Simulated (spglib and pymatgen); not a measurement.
# Si(PbSe$_{2}$)$_{2}$ in P2₁/c

```cif
data_Pb8Se16Si4
_chemical_formula_sum 'Si4 Pb8 Se16'
_space_group_name_H-M_alt 'P21/c'
_space_group_IT_number 14
_space_group_name_Hall '-P 2ybc'
_cell_length_a 8.69019
_cell_length_b 7.28624
_cell_length_c 13.84955
_cell_angle_alpha 90.000
_cell_angle_beta 108.033
_cell_angle_gamma 90.000
loop_
_atom_site_label
_atom_site_type_symbol
_atom_site_symmetry_multiplicity
_atom_site_Wyckoff_symbol
_atom_site_fract_x
_atom_site_fract_y
_atom_site_fract_z
_atom_site_occupancy
Si1 Si 4 e 0.20255 0.75294 0.14434 1
Pb1 Pb 4 e 0.44349 0.35906 0.13758 1
Pb2 Pb 4 e 0.05568 0.85298 0.37318 1
Se1 Se 4 e 0.06559 0.23461 0.44472 1
Se2 Se 4 e 0.73137 0.02314 0.23819 1
Se3 Se 4 e 0.25357 0.01893 0.23431 1
Se4 Se 4 e 0.36504 0.72492 0.04307 1
```

Question: How many optical modes are there at Γ, of which symmetry, and which show in IR and Raman spectra?

Answer: Point group 2/m, 28 atoms in the primitive cell, 84 modes. Γ = 21Ag + 21Bg + 21Au + 21Bu. Acoustic: Au + 2Bu. IR active: 20Au + 19Bu. Raman active: 21Ag + 21Bg. Silent: none. (Labels as in phonopy's character tables, standard setting.)

Question: Can this crystal be polar, piezoelectric or chiral, and how many independent tensor components has it?

Answer: 
| Quantity | Value |
|---|---|
| Point group | 2/m |
| Centre of inversion | yes |
| Chiral (Sohncke) group | no |
| Spontaneous polarisation | forbidden |
| Dielectric tensor | 4 independent; non-zero ε11, ε22, ε33, ε13 |
| Piezoelectric tensor | all zero |
| Elastic tensor | 13 independent; non-zero C11, C12, C13, C15, C22, C23, C25, C33, C35, C44, C46, C55, C66 |

(Cartesian frame: b along y, a along x; Voigt indices.)

Structure: Materials Project mp-27532, relaxed with DFT. Worked out with spglib and pymatgen to 0.01 Å.
